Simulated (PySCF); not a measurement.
Gas-phase reaction: AlH3 + 3 O ⇌ AlOH + H2O2

Method: PySCF energies plus ideal-gas RRHO corrections (1 bar). S°(298 K) at PBE0/def2-TZVP differs from the NASA 1993 table for AlOH (+24 J/mol/K), H2O2 (-8 J/mol/K); whether the harmonic model or the table's entry is off was not settled. † marks an energy on the PBE0/def2-TZVP geometry and frequencies. MP2 freezes the core. Open shells (unrestricted): O (multiplicity 3, electronic degeneracy 9); the rest are closed-shell singlets. Spin-orbit splitting is ignored; it lowers the true energy and changes the entropy of O. B3LYP is the form with VWN-RPA correlation. No R ln 2 is added for the mirror-image form of H2O2. AlH3: computed as isolated molecules; such fragments, hydroxides, amides, oligomers or adducts are transient or little studied in the gas. MP2 isn't extrapolated to the basis-set limit; its ΔH°(298 K) is -1103.9 kJ in def2-SVP and -1215.0 kJ in def2-TZVPP. The harmonic model lacks anharmonicity and excited electronic states, which grow with temperature; levels with a mode under 35 cm⁻¹ are left out. Internal rotation in H2O2 is treated as a harmonic vibration of one conformer, which makes the entropy rough. Soft modes under 120 cm⁻¹ make the harmonic entropy rough for AlOH.

ΔH° and ΔS° at 298 K: B3LYP/def2-TZVP† -1149 kJ, -225 J/K; BLYP/def2-TZVP† -1211 kJ, -225 J/K; M06-2X/def2-TZVP† -1195 kJ, -225 J/K; MP2/def2-SVP† -1104 kJ, -225 J/K.

Problem. With the heat capacities included, give log10 K (1 bar) at 1200, 1400, 1600, 1800, 2500 K from B3LYP/def2-TZVP†, BLYP/def2-TZVP†, M06-2X/def2-TZVP†, MP2/def2-SVP†.

Solution. 
```json
[
 {"T (K)": "1200", "B3LYP/def2-TZVP†": "37.8", "BLYP/def2-TZVP†": "40.5", "M06-2X/def2-TZVP†": "39.8", "MP2/def2-SVP†": "35.8"},
 {"T (K)": "1400", "B3LYP/def2-TZVP†": "30.5", "BLYP/def2-TZVP†": "32.8", "M06-2X/def2-TZVP†": "32.2", "MP2/def2-SVP†": "28.8"},
 {"T (K)": "1600", "B3LYP/def2-TZVP†": "25.1", "BLYP/def2-TZVP†": "27.1", "M06-2X/def2-TZVP†": "26.6", "MP2/def2-SVP†": "23.6"},
 {"T (K)": "1800", "B3LYP/def2-TZVP†": "20.8", "BLYP/def2-TZVP†": "22.6", "M06-2X/def2-TZVP†": "22.2", "MP2/def2-SVP†": "19.5"},
 {"T (K)": "2500", "B3LYP/def2-TZVP†": "11.3", "BLYP/def2-TZVP†": "12.6", "M06-2X/def2-TZVP†": "12.3", "MP2/def2-SVP†": "10.4"}
]
```
